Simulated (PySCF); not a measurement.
Gas-phase reaction: InHCl2 + F = InF + Cl + HCl

Computed with PySCF (xtb for GFN2) and rigid-rotor harmonic-oscillator thermochemistry at 1 bar. † marks an energy on the PBE0/def2-TZVP geometry and frequencies; other levels use their own. MP2 and CCSD(T) freeze the core. Open shells (unrestricted): F (multiplicity 2), Cl (multiplicity 2); the rest are closed-shell singlets. GFN2 has no spin-polarisation term. Spin-orbit splitting is ignored; it lowers the true energy and changes the entropy of F, Cl. B3LYP is the form with VWN-RPA correlation. In: scalar-relativistic def2 core potential, no spin-orbit coupling. InHCl2: computed as isolated molecules; such fragments, hydroxides, amides, oligomers or adducts are transient or little studied in the gas. MP2 isn't extrapolated to the basis-set limit. CCSD(T) isn't extrapolated to the basis-set limit.

| level | ΔH°(298 K), kJ |
|---|---|
| B3LYP/def2-TZVP† | [?] |
| BLYP/def2-TZVP† | -123 |
| CCSD(T)/def2-SVP† | -50 |
| GFN2-xTB | [?] |
| MP2/def2-TZVPP† | -74 |
| PBE/def2-SVP | -73 |
| PBE0/def2-QZVP† | [?] |
| PBE0/def2-TZVP | -47 |
| LDA/def2-TZVP† | -79 |
| ωB97X-V/def2-TZVP† | [?] |

### Question
Complete the blanks.

### Answer

- B3LYP/def2-TZVP†, ΔH°(298 K), kJ: -90
- GFN2-xTB, ΔH°(298 K), kJ: -142
- PBE0/def2-QZVP†, ΔH°(298 K), kJ: -53
- ωB97X-V/def2-TZVP†, ΔH°(298 K), kJ: -41
